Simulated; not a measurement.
## Quick settings and what they miss: Cu5Ge2 (P1, 7 atoms in the cell)

Self-consistent single point.

```yaml
crystal:
  lattice:
    - [2.05681, 1.18750, 6.58450]
    - [-2.05681, 1.18750, 6.58450]
    - [0.00000, -2.37500, 6.58450]
  atoms:
    - { symbol: Cu, position: [0.25975, 0.24651, 0.25934] }
    - { symbol: Cu, position: [0.74206, 0.74723, 0.73742] }
    - { symbol: Cu, position: [0.12107, 0.12921, 0.11927] }
    - { symbol: Cu, position: [0.87398, 0.86689, 0.87312] }
    - { symbol: Cu, position: [0.37698, 0.37949, 0.37425] }
    - { symbol: Ge, position: [0.99212, 0.99622, 0.99597] }
    - { symbol: Ge, position: [0.50908, 0.50948, 0.51566] }
```

Computed with PBEsol, PAW files made with PBE (plane waves).

Base settings: basis.ecutwfc = 420 eV; kpoints.mp_grid.grid = 5 5 5; kpoints.mp_grid.shift = 0.5 0.5 0.5; hamiltonian.xc = pbesol; hamiltonian.pseudopotentials = {kind: paw} (the program's default PAW files); scf.occupations.method = cold; scf.occupations.width = 0.05 eV.

Tight run (finer mesh or higher cutoff; not a proven limit): basis.ecutwfc: 420 eV → 590 eV; kpoints.mp_grid.grid: 5 5 5 → 7 7 7; scf.convergence.dr2_threshold: default (1e-07 eV) → 1e-09 eV. It gave Fermi level (on the code's own zero) 14.30 eV; pressure -5.47 GPa; largest force (vector length) 0.372 eV/Å.

Quick runs, as changes from the base:
- A: the base itself
- B: basis.ecutwfc: 420 eV → 250 eV; kpoints.mp_grid.grid: 5 5 5 → 6 6 6
- C: kpoints.mp_grid.grid: 5 5 5 → 4 4 4; hamiltonian.xc: pbesol → lda; scf.occupations.width: 0.05 eV → 0.5 eV; scf.convergence.dr2_threshold: default (1e-07 eV) → 0.0001 eV [LDA (PW92)]
- D: basis.ecutwfc: 420 eV → 210 eV; kpoints.mp_grid.grid: 5 5 5 → 4 4 4
- E: basis.ecutwfc: 420 eV → 335 eV; kpoints.mp_grid.grid: 5 5 5 → 2 2 2
- F: basis.ecutwfc: 420 eV → 250 eV; kpoints.mp_grid.grid: 5 5 5 → 1 1 1; scf.occupations.method: cold → fermi_dirac; scf.occupations.width: 0.05 eV → 0.5 eV

Energies are extrapolated to zero smearing width, which holds to low order in the width alone.

Dashes: energy of C, another energy zero; time of C, D, E, F, under 30 s.

† marks runs with another functional, U, potentials or spin treatment: their distance from the tight run is not a convergence error alone.

The count of work is k-points × plane waves × bands × iterations; it is no time. Core times come from one kind of shared machine and are given to one figure; runs under 30 s give none.

Pressures in the table are the program's without its Pulay estimate, at a fixed set of plane waves; the tight run's value above holds the estimate.

The starting cell comes from a database of computed structures (which also holds hypothetical and non-ambient phases and stackings), without a prior relaxation at this level. Its atoms were displaced at random from the sites of space group no. 160. Spin polarisation is off. In the base run, with a pressure of about -5 GPa the cell is away from its equilibrium volume at this level.

```csv
run,energy less tight (meV/atom),pressure less tight (GPa),largest miss in a force vector (eV/Å),count of work / tight,core time / tight (rough)
A,7.9,0.51,0.132,0.19,0.3
B,1200.2,-90.71,0.156,0.13,0.2
C†,–,-4.32,0.093,0.064,–
D,5447.5,-325.90,0.173,0.030,–
E,189.7,-0.08,0.633,0.017,–
F,3413.3,-53.79,1.561,0.0016,–
```

Among the runs at the tight run's level, the energy misses run from 7.9 to 5447.5 meV/atom.

Keys are those of the program.
